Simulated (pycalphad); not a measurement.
Source of the numbers: pycalphad with the COST 507 light-alloy database (1999); pressure 1 atm. The database dates from 1999; later assessments differ in places, in temperatures and in the compounds included. Amounts are mole fractions of atoms.

Question: Compare equilibrium and Scheil-Gulliver solidification of Al-3.96Zn-4.08Sn (at.%).

Answer: Both start at the liquidus, 897 K. In full equilibrium the last liquid goes at 477 K (range 420 K), and at 460 K the alloy holds fcc + bct (Sn). With no diffusion in the solid (Scheil-Gulliver, steps of 2 K) the liquid lasts to an invariant point at 471 K (range 426 K), where the last 0.05 of it freezes; the solid then holds fcc 0.94, bct (Sn) 0.04, hcp (Zn) 0.02.

| last step ahead of the change, T (K) | liquid left there | liquid composition there (at.%) | solids forming below it |
|---|---|---|---|
| 897 | 1.00 | 4.0 Zn, 4.1 Sn | fcc |
| 540 | 0.06 | 29.6 Zn, 66.7 Sn | fcc + hcp (Zn) |
| 471 | 0.05 | 13.4 Zn, 85.4 Sn | bct (Sn) + fcc + hcp (Zn) |
Solids once formed stay as they are in this model, so peritectic reactions do not proceed; the changes are located to one step.
